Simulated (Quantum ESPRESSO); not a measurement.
**InP: field gradients at the nuclei**

```
InP
1.0
    4.16811     0.00000     0.00000
   -2.08405     3.60969     0.00000
    0.00000     0.00000     6.83999
In P
2 2
Direct
  0.66667   0.33333   0.50020
  0.33333   0.66667   0.00020
  0.66667   0.33333   0.87480
  0.33333   0.66667   0.37480
```
The cell comes from the Materials Project (a computed structure). It is InP in P6₃mc; whether this form has been observed was not checked. Stability against distortions was not tested.

Principal values are ordered |Vxx| ≤ |Vyy| ≤ |Vzz|, η = (Vxx − Vyy)/Vzz, and C_Q = eQVzz/h is given by its size. Cores are frozen. Against all-electron runs on small test molecules, this scheme's |Vzz| missed by −17 % on In. P had no test against all-electron runs. Spin–orbit coupling is left out, a limit on In.

Quadrupole moments taken as inputs (sizes, barn, from the tables of PySCF and pymatgen): ¹¹⁵In 0.77.

Task: What do the calculations give at each independent site (field gradients by PBE PAW (JTH datasets; density from pw.x of a modified build of Quantum ESPRESSO, gradients reconstructed from it by a script), 20 Ha, k-mesh 6×6×4 through Γ)?

Result: 
```tsv
site	site symmetry	Vzz (10²¹ V/m²)	η_Q	∣C_Q∣ (MHz)
In (atoms 1, 2)	3m	0.45	0.00	8.37 (¹¹⁵In)
P (atoms 3, 4)	3m	0.38	0.00	–
```
